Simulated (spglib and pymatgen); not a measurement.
Space group Pnma (No. 62); a = 12.6405 Å, b = 9.2335 Å, c = 8.2373 Å, α = β = γ = 90.00°

```csv
atom,site,symmetry,x,y,z
Pr,4c,.m.,0.2040,0.7500,0.3498
Pr,4c,.m.,0.1974,0.2500,0.3774
Pr,4c,.m.,0.0026,0.2500,0.9576
Pr,8d,1,0.4371,0.0343,0.1834
Co,4c,.m.,0.0099,0.2500,0.5627
Sb,8d,1,0.1727,0.0066,0.0777
```

Q: Decompose the zone-centre vibrations into irreducible representations and say which are IR or Raman active.

A: Point group mmm, 32 atoms in the primitive cell, 96 modes. Γ = 14Ag + 10B1g + 14B2g + 10B3g + 10Au + 14B1u + 10B2u + 14B3u. Acoustic: B1u + B2u + B3u. IR active: 13B1u + 9B2u + 13B3u. Raman active: 14Ag + 10B1g + 14B2g + 10B3g. Silent: 10Au. (Labels as in phonopy's character tables, standard setting.)

Structure: Materials Project mp-1209631, relaxed with DFT. Analysis: spglib and pymatgen, 0.01 Å.
